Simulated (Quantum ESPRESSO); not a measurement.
```
CELL_PARAMETERS angstrom
      7.28074     0.00000     0.00000
      0.00000     4.66211     0.00000
     -0.03196     0.00000     8.10929
ATOMIC_POSITIONS crystal
  Sr 0.00000 0.00000 0.00000
  Ca 0.00000 0.50000 0.50000
  I  0.23906 0.00000 0.34453
  I  0.76094 0.00000 0.65547
  I  0.24909 0.50000 0.82156
  I  0.75091 0.50000 0.17844
```
Geometry: a computed entry of the Materials Project; it was not checked against measured cells. It is SrCaI4 in P2/m; whether this form has been observed was not checked. Stability against distortions was not tested. The layers lie 3.7 Å apart; this gap hangs on dispersion, and neither it nor the stacking was checked against the measured crystal.

A lattice sum over point charges, one formal value an element (Sr +2, Ca +2, I -1), with no Sternheimer factor, costs far less than a self-consistent run. Taken along the main axis of each site's self-consistent tensor, it gives:

| site | V along that axis, point charges (a.u.) |
|---|---|
| Ca (atom 2) | -0.009 |
| I2 (atoms 5, 6) | 0.002 |

How do the values of PBE PAW (JTH datasets; density from pw.x of a modified build of Quantum ESPRESSO, gradients reconstructed from it by a script) compare?


```
site  Vzz, PAW (a.u.)  PAW over point charges
----  ---------------  ----------------------
Ca              0.050                    -5.2
I2              0.349                       –
```
Along that axis the sign differs on Ca.  Cores are frozen. Sr, Ca, I had no test against all-electron runs. Spin–orbit coupling is left out, a limit on I. Where η passes 0.9 the sign of Vzz means little.
